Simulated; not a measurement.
Relaxations of different proposals for one formula. [ZrCl2(CH3)]+. Multiplicity 1 throughout.

Method: B3LYP (VWN5)-D3(BJ)/def2-TZVP with def2 ECPs, restricted as run.

```json
[
 {"": "A", "start": "T-shaped, trans C/Cl", "first stationary point": "saddle of order 2 (Cs; trigonal planar; against the end: sorted bond angles differing by up to 19°; Cl–Zr–C–H torsions 0/58/122/180° against 57/64/177°)", "final structure": "same bonds, pyramidal, angles summing to 315°", "point group": "Cs", "ΔE (kcal/mol)": "0.0"},
 {"": "B", "start": "T-shaped, trans Cl/Cl", "first stationary point": "saddle of order 2 (Cs; trigonal planar; against the end: sorted bond angles differing by up to 19°; Cl–Zr–C–H torsions 0/58/122/180° against 57/64/177°)", "final structure": "same bonds, pyramidal, angles summing to 315°", "point group": "Cs", "ΔE (kcal/mol)": "0.0"},
 {"": "C", "start": "pyramidal, angles summing to 284°", "first stationary point": "minimum", "final structure": "same bonds, pyramidal, angles summing to 315°", "point group": "Cs", "ΔE (kcal/mol)": "0.0"},
 {"": "D", "start": "trigonal planar", "first stationary point": "first-order saddle (Cs; pyramidal, angles summing to 319°; against the end: another conformation, Cl–Zr–C–H torsions 7/122/123° against 57/64/177°)", "final structure": "same bonds, pyramidal, angles summing to 315°", "point group": "Cs", "ΔE (kcal/mol)": "0.0"}
]
```

A symmetric start tends to keep its symmetry and may stop on a saddle point; such points were followed down their imaginary modes. ΔE is the electronic energy of the final structure above the lowest one found. Bonds are judged by distance (1.2 times the sum of covalent radii, 1.32 for bridging hydrogen, 1.5 where pieces are held stiffly; atoms across a flat four-ring of two O, N, S or halogen bridges, and doubly bridged s-block atoms, are not joined). An optimiser finds the nearest stationary point, so a lower structure may exist.
